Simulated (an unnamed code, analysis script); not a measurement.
# Easy axis and orbital moments of EuGe3Rh, part 2 of 2

Which way do the moments of EuGe3Rh point, and how firm is the answer?

unnamed code; PBE, PAW set soft_1.

So far, largest orbital moment of the d or f shell (μB): step 8 (moments along [001], mesh 7×7×14) 0.377; step 9 (direction [100]) 0.369; step 10 (direction [110]) 0.366; step 11 (k-mesh 12×12×12) 0.379.

### Step 14. Moments along [001], mesh 16×16×16

The anisotropy is a small difference of large sums over k, so the mesh is changed to 16×16×16.

Contents of input.yaml:

```yaml
crystal:
  lattice:
    - [-4.40983394, 4.40983394, 10.07000382]
    - [0.0, 0.0, 10.07000382]
    - [0.0, 4.40983394, 0.0]
  atoms:
    - { symbol: Eu, position: [0.0, 0.00195683, 0.0], spin: 6.69, spin_axis: [0.0, 0.0, 1.0] }
    - { symbol: Eu, position: [0.5, 0.00195683, 0.0], spin: 6.69, spin_axis: [0.0, 0.0, -1.0] }
    - { symbol: Ge, position: [0.5, 0.74426867, 0.5] }
    - { symbol: Ge, position: [0.0, 0.74426867, 0.5] }
    - { symbol: Ge, position: [0.0, 0.24426867, 0.5] }
    - { symbol: Ge, position: [0.5, 0.24426867, 0.5] }
    - { symbol: Ge, position: [0.0, 0.58653914, 0.0] }
    - { symbol: Ge, position: [0.5, 0.58653914, 0.0] }
    - { symbol: Rh, position: [0.0, 0.3487667, 0.0] }
    - { symbol: Rh, position: [0.5, 0.3487667, 0.0] }
kpoints:
  mp_grid: { grid: [16, 16, 16] }
hamiltonian:
  xc: pbe
  pseudopotentials: { kind: paw_fr, paw: { folder: soft_1 } }
scf:
  occupations: { method: fermi_dirac, width: 0.05 }
  max_iter: 120
  convergence: { dr2_threshold: 1.0e-08 }
  lower_state_search: "off"
basis:
  ecutwfc: 420.0
magnetization:
  noncollinear: true
  spin_orbit: true
output:
  hubbard: { sites: [{ species: Eu, l: f }, { species: Rh, l: d }] }
```

The run is started by

```sh
$ dft run input.yaml --threads 16 --pin off --max-ram 102400MiB --backend cuda --events-out ev --progress --plain --runs-dir out
```

Run time: 30 s. Hardware: 1 × NVIDIA GB200 with 16 threads of Arm Neoverse V2, shared host; peak memory 10 GiB; 6 min of CPU time.

It ends antiferromagnetic, with 6.62 μB on the largest site. The orbital moment of Eu no. 1 has a size of 0.38 μB.

The spin–orbit runs not shown (6) differ from those above in the direction alone.

### Step 15. Another try

A test of how the program answers to a changed input.

input.yaml: that of step 14 with these lines changed.

```diff
@@ -17,3 +17,3 @@
 kpoints:
-  mp_grid: { grid: [16, 16, 16] }
+  mp_grid: { grid: [7, 7, 14] }
 hamiltonian:
@@ -23,3 +23,3 @@
   occupations: { method: fermi_dirac, width: 0.05 }
-  max_iter: 120
+  max_iter: 100
   convergence: { dr2_threshold: 1.0e-08 }
@@ -31,2 +31,3 @@
   spin_orbit: true
+  spin_polarized: true
 output:
```

The job ended after 0.03 s (16 threads; peak memory 0.035 GiB).

The run ended with an error.

The program's message: “Error: inconsistent input (magnetization.noncollinear, magnetization.spin_polarized): are mutually exclusive — non-collinear runs carry the full vector magnetisation; drop spin_polarized”

The change that led to it: magnetization.

### Step 16. The ladder

Moments typed 45 degrees from [001] turned away from that direction in at least one run, so that direction is left out.

Directions (Cartesian, up to a sign that does not matter): [001] = (0, 0, 1); [100] = (1, 0, 0); [110] = (0.707, 0.707, 0).

Energies by direction:

```
         method           basis      mesh  smearing (eV)  E [001] (meV/cell)  E [100] (meV/cell)  E [110] (meV/cell)  cost of the runs that converged (minutes on one GPU)
self-consistent  PAW set soft_1    7x7x14           0.05                   0               1.151               1.361                                                 3.171
self-consistent  PAW set soft_1  12x12x12           0.05                   0                1.55               1.725                                                 1.232
  force theorem  PAW set soft_1  12x12x12           0.05                   0               2.221               3.126                                                0.6035
self-consistent  PAW set soft_1  16x16x16           0.05                   0               1.542               1.729                                                 6.846
```

Atoms are numbered from 1 in the order of the input (the log counts from 0); those that repeat these sizes, with either sign, are left out. Spin and orbital moments of the d and f shells:

```
         method           basis      mesh  direction      atom  shell spin along it (μB)  orbital moment along it (μB)
self-consistent  PAW set soft_1    7x7x14      [001]  Eu no. 1                     6.627                       -0.3765
self-consistent  PAW set soft_1    7x7x14      [100]  Eu no. 1                     6.628                       -0.3693
self-consistent  PAW set soft_1    7x7x14      [100]  Rh no. 9                   -0.0059                       -0.0042
self-consistent  PAW set soft_1    7x7x14      [110]  Eu no. 1                     6.628                       -0.3658
self-consistent  PAW set soft_1    7x7x14      [110]  Rh no. 9                   -0.0059                       -0.0042
self-consistent  PAW set soft_1  12x12x12      [001]  Eu no. 1                     6.627                       -0.3788
self-consistent  PAW set soft_1  12x12x12      [100]  Eu no. 1                     6.628                       -0.3689
self-consistent  PAW set soft_1  12x12x12      [100]  Rh no. 9                   -0.0063                        -0.004
self-consistent  PAW set soft_1  12x12x12      [110]  Eu no. 1                     6.628                       -0.3657
self-consistent  PAW set soft_1  12x12x12      [110]  Rh no. 9                   -0.0062                       -0.0041
self-consistent  PAW set soft_1  16x16x16      [001]  Eu no. 1                     6.628                       -0.3779
self-consistent  PAW set soft_1  16x16x16      [100]  Eu no. 1                     6.628                       -0.3681
self-consistent  PAW set soft_1  16x16x16      [100]  Rh no. 9                   -0.0063                       -0.0041
self-consistent  PAW set soft_1  16x16x16      [110]  Eu no. 1                     6.628                       -0.3648
self-consistent  PAW set soft_1  16x16x16      [110]  Rh no. 9                   -0.0063                       -0.0041
```

### Step 17. Results

```yaml
easy_direction_among_those_tried_spin_orbit_part: [001]
hardest_less_easiest_direction_mesh_16x16x16: 1.73 meV a cell of 10 atoms
orbital_moment_of_eu_no_1_along_its_axis_moments_001: -0.378 μB
```

What this shows: The easy direction among those tried is [001], by 1.73 meV a cell against the hardest one tried, on the mesh 16x16x16. All levels agree on the spin–orbit part's easy direction. E([100]) − E([001]) runs from 1.15 to 2.22 meV over the levels, while their cost spans 0.60 to 6.8 minutes on one GPU. The size of the anisotropy is not settled between the levels. On Eu no. 1 the orbital moment's part along the typed axis, for moments [001], is opposed to the spin, 5.7 % of it. Only a few collinear orders of small cells were compared at the start, and the real order can be another. Magnetic dipole terms are not in these energies. Point dipoles of the size of the site spins add -0.36 meV for «[100]» and -0.36 meV for «[110]» against «[001]», which leaves the lowest direction as it is. Energies are free energies at a smearing of 0.05 eV, and with partly filled levels differences shift, at times strongly, as the smearing goes to zero. In doubt: the program's search for lower states was switched off, so a lower magnetic state than those reached may exist.

[Logs and program files are shortened in this print: banners, set-up blocks, solver, clock and traceback lines can be left out without a mark of their own.]

[Logs are printed without paths, hosts, clocks, repeated set-up lines and the standing remarks that a program may print on its own settings, such as how far it seeks lower states.]

[Hosts, paths, dates, database ids (printed as entryN), source tags and the programs' standing remarks are cut or masked in the printed files.]
